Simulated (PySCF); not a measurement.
Gas-phase reaction: 2 C₂HF₅ + 2 C₂H₅ + 2 CH₄ = 5 CH₃CHF₂

Computed with PySCF and rigid-rotor harmonic-oscillator thermochemistry at 1 bar. S°(298 K) at PBE0/def2-TZVP differs from the NASA 1993 table for C₂H₅ (+9 J/mol/K); whether the harmonic model or the table's entry is off was not settled. † marks an energy on the PBE0/def2-TZVP geometry and frequencies; other levels use their own. 6-31G* has spherical d functions here. Open shells (unrestricted): C₂H₅ (multiplicity 2); the rest are closed-shell singlets. B3LYP is the form with VWN-RPA correlation. The harmonic model lacks anharmonicity and excited electronic states, which grow with temperature; levels with a mode under 35 cm⁻¹ are left out. Internal rotation in C₂HF₅, C₂H₅, CH₃CHF₂ is treated as a harmonic vibration of one conformer, which makes the entropy rough.

ΔH° and ΔS° at 298 K: B3LYP/6-31G* -328 kJ, -150 J/K; HF/6-31G* -231 kJ, -141 J/K; HF/def2-TZVP† -262 kJ, -145 J/K; PBE/def2-SVP -345 kJ, -151 J/K; PBE/def2-TZVP† -369 kJ, -145 J/K; PBE0/def2-QZVP† -367 kJ, -145 J/K.

### Question
With the heat capacities included, give log10 K (1 bar) at 500, 600, 800, 1600, 2000 K from B3LYP/6-31G*, HF/6-31G*, HF/def2-TZVP†, PBE/def2-SVP, PBE/def2-TZVP†, PBE0/def2-QZVP†.

### Answer
| T (K) | B3LYP/6-31G* | HF/6-31G* | HF/def2-TZVP† | PBE/def2-SVP | PBE/def2-TZVP† | PBE0/def2-QZVP† |
|---|---|---|---|---|---|---|
| 500 | 26.3 | 16.6 | 19.6 | 28.0 | 30.8 | 30.6 |
| 600 | 20.5 | 12.4 | 14.9 | 21.9 | 24.2 | 24.1 |
| 800 | 13.1 | 7.2 | 9.1 | 14.2 | 16.1 | 16.0 |
| 1600 | 2.2 | -0.6 | 0.3 | 2.8 | 3.8 | 3.8 |
| 2000 | 0.0 | -2.2 | -1.4 | 0.5 | 1.4 | 1.4 |
